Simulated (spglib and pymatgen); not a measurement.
A powder of Eu(AlZn)2 is tetragonal.

Simulated powder pattern, Cu Kα, λ = 1.54184 Å (kinematic, ideal powder, no thermal factors, no anomalous dispersion; the 18 strongest lines at most, above 1 %, up to 2θ = 90°):

| 2θ (°) | I/Imax (%) |
|---|---|
| 15.97 | 35 |
| 22.66 | 8.1 |
| 30.13 | 66 |
| 32.27 | 100 |
| 34.29 | 85 |
| 43.14 | 52 |
| 46.28 | 67 |
| 54.88 | 45 |
| 58.85 | 6.7 |
| 62.65 | 21 |
| 65.12 | 43 |
| 71.08 | 11 |
| 72.24 | 10 |
| 73.40 | 18 |
| 75.70 | 7.0 |
| 81.34 | 10 |
| 83.58 | 13 |
| 88.01 | 12 |

Assign Miller indices and find the cell.

Centring I, a = b = 4.1941 Å, c = 11.0963 Å, α = β = γ = 90.00°. Lines: 15.97° (002), 22.66° (101), 30.13° (110), 32.27° (103)+(004), 34.29° (112), 43.14° (200), 46.28° (105)+(202), 54.88° (213)+(204), 58.85° (116), 62.65° (220)+(107), 65.12° (215)+(222), 71.08° (310), 72.24° (303)+(224), 73.40° (312), 75.70° (118), 81.34° (305)+(109), 83.58° (208)+(321), 88.01° (323)+(0 0 10). The structure behind the pattern has space group I4/mmm (No. 139); the lines alone need not fix it.

Structure: Materials Project mp-1225559, relaxed with DFT. Analysis: spglib and pymatgen, 0.01 Å.
